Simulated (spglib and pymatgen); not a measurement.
Space group P-43m (No. 215); a = b = c = 5.9719 Å, α = β = γ = 90.00°

| atom | site | symmetry | x | y | z |
|---|---|---|---|---|---|
| Nb | 1a | -43m | 0.0000 | 0.0000 | 0.0000 |
| Cu | 3d | -42.m | 0.0000 | 0.0000 | 0.5000 |
| Te | 4e | .3m | 0.2565 | 0.2565 | 0.2565 |

The cell is strained by -2 % along [110]; perpendicular directions and fractional coordinates are kept.

Which space group has the crystal after this change?

Orthorhombic, point group mm2 (order 4, from 24), Pearson symbol oS16. Geometry alone; nothing is said of energy. Sites in one of the equivalent settings:

Space group Cmm2 (No. 35); a = 8.2766 Å, b = 8.4455 Å, c = 5.9719 Å, α = 90.00°, β = 90.00°, γ = 90.00°

| atom | site | symmetry | x | y | z |
|---|---|---|---|---|---|
| Nb | 2a | mm2 | 0.0000 | 0.0000 | 0.0000 |
| Cu | 2a | mm2 | 0.5000 | 0.5000 | 0.5000 |
| Cu | 4c | ..2 | 0.2500 | 0.2500 | 0.0000 |
| Te | 4d | .m. | 0.7435 | 0.0000 | 0.7435 |
| Te | 4e | m.. | 0.0000 | 0.2565 | 0.2565 |

The structure is the DFT-relaxed one (GGA, GGA+U or r2SCAN) of Materials Project entry mp-991676. By spglib and pymatgen, symprec 0.01 Å.
